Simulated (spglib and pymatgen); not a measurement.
Space group I4/mmm (No. 139); a = 4.096 Å, b = 4.096 Å, c = 26.158 Å, α = 90.00°, β = 90.00°, γ = 90.00°

| atom | site | symmetry | x | y | z |
|---|---|---|---|---|---|
| Sr | 2b | 4/mmm | 0.0000 | 0.0000 | 0.5000 |
| Sr | 4e | 4mm | 0.0000 | 0.0000 | 0.3551 |
| Sc | 4e | 4mm | 0.0000 | 0.0000 | 0.0763 |
| Cu | 4d | -4m2 | 0.0000 | 0.5000 | 0.2500 |
| S | 4e | 4mm | 0.0000 | 0.0000 | 0.1992 |
| O | 2a | 4/mmm | 0.0000 | 0.0000 | 0.0000 |
| O | 8g | 2mm. | 0.0000 | 0.5000 | 0.0867 |

The cell is strained by -2 % along [010]; perpendicular directions and fractional coordinates are kept.

**Question.** Give the symmetry of the changed crystal and its independent sites.

**Answer.** Orthorhombic, point group mmm (order 8, from 16), Pearson symbol oI28. Sites in one of the equivalent settings:

Space group Immm (No. 71); a = 4.0144 Å, b = 4.0963 Å, c = 26.1584 Å, α = 90.00°, β = 90.00°, γ = 90.00°

| atom | site | symmetry | x | y | z |
|---|---|---|---|---|---|
| Sr | 2c | mmm | 0.0000 | 0.0000 | 0.5000 |
| Sr | 4i | mm2 | 0.0000 | 0.0000 | 0.3551 |
| Sc | 4i | mm2 | 0.0000 | 0.0000 | 0.0763 |
| Cu | 4j | mm2 | 0.0000 | 0.5000 | 0.2500 |
| S | 4i | mm2 | 0.0000 | 0.0000 | 0.1992 |
| O | 2a | mmm | 0.0000 | 0.0000 | 0.0000 |
| O | 4j | mm2 | 0.0000 | 0.5000 | 0.0867 |
| O | 4j | mm2 | 0.5000 | 0.0000 | 0.0867 |

Structure: Materials Project mp-15900, relaxed with DFT. Analysis: spglib and pymatgen, 0.01 Å.
